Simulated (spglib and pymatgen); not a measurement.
Space group P4₂/mnm (No. 136); a = 8.685 Å, b = 8.685 Å, c = 2.965 Å, α = 90.00°, β = 90.00°, γ = 90.00°

| atom | site | symmetry | x | y | z |
|---|---|---|---|---|---|
| V | 4f | m.2m | 0.3427 | 0.3427 | 0.0000 |
| V | 4f | m.2m | 0.1127 | 0.1127 | 0.0000 |
| V | 8i | m.. | 0.1267 | 0.6149 | 0.0000 |
| N | 2b | m.mm | 0.0000 | 0.0000 | 0.5000 |

**Question.** List the strongest reflections for Cu Kα radiation (λ = 1.54184 Å).

**Answer.** Simulated powder pattern, Cu Kα, λ = 1.54184 Å (kinematic, ideal powder, no thermal factors, no anomalous dispersion; the 30 strongest lines at most, above 1 %, up to 2θ = 90°):

| 2θ (°) | d (Å) | I/Imax (%) | hkl |
|---|---|---|---|
| 29.08 | 3.070 | 1.0 | (220) |
| 37.33 | 2.409 | 2.8 | (320) |
| 38.18 | 2.357 | 1.8 | (211) |
| 41.60 | 2.171 | 44 | (400) |
| 42.37 | 2.133 | 100 | (221) |
| 42.94 | 2.106 | 6.8 | (410) |
| 44.99 | 2.015 | 1.4 | (311) |
| 48.70 | 1.870 | 4.3 | (321) |
| 52.70 | 1.737 | 1.2 | (430) |
| 53.83 | 1.703 | 1.4 | (510) |
| 60.28 | 1.535 | 13 | (440) |
| 61.91 | 1.499 | 2.2 | (501)+(431) |
| 62.66 | 1.483 | 8.1 | (002) |
| 69.28 | 1.356 | 1.4 | (540) |
| 73.64 | 1.286 | 3.6 | (611) |
| 76.44 | 1.246 | 19 | (621) |
| 78.04 | 1.224 | 11 | (402) |
| 78.96 | 1.212 | 1.9 | (412) |
| 80.52 | 1.193 | 1.2 | (720) |
| 81.05 | 1.186 | 3.1 | (631) |
| 85.59 | 1.135 | 1.5 | (711)+(551) |

The structure is the DFT-relaxed one (GGA, GGA+U or r2SCAN) of Materials Project entry mp-1188283. Analysis: spglib and pymatgen, 0.01 Å.
